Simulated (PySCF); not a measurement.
Precursor series W F-CH3. Isolated molecules, 0 K electronic values unless said otherwise. One relaxed conformer stands for each flexible species; it need not be the lowest. In the def2 sets, heavy atoms carry core potentials. Quantity: redistribution energy (mixed species minus the weighted end members). Level 1: PBE-D3(BJ)/def2-TZVP // r2SCAN-D4/def2-SVP (PySCF). Level 2: TPSSh-D3(BJ)/def2-TZVP // r2SCAN-D4/def2-SVP (PySCF).

```tsv
case	level 1 (kcal/mol)	level 2 (kcal/mol)
5 of 6 F replaced by CH3: [W(F)(CH3)5]	-3.7	-4.0
4 of 6 F replaced by CH3: [W(F)2(CH3)4]	-3.6	-4.2
3 of 6 F replaced by CH3: [W(F)3(CH3)3]	-3.0	withheld
2 of 6 F replaced by CH3: [W(F)4(CH3)2]	-2.5	-2.5
1 of 6 F replaced by CH3: [W(F)5(CH3)]	5.8	5.6
```

Fit level 2 = a + b·x to the 4 complete rows by least squares, with x = level 1 in kcal/mol. Give a, b and the rms residual, and predict the withheld value.

Means of the 4 rows: x̄ = -1, ȳ = -1.275 kcal/mol. Σ(x − x̄)² = 62.54 and Σ(x − x̄)(y − ȳ) = 63.55, so b = 1.016 and a = ȳ − b·x̄ = -0.26 kcal/mol. The rms residual is 0.21 kcal/mol. At x = -3 the line gives -3.3 kcal/mol. The run for 3 of 6 F replaced by CH3: [W(F)3(CH3)3] gave -3.3 kcal/mol, so the line is off by 0.0 kcal/mol, within twice the rms residual.

Codes: PySCF.
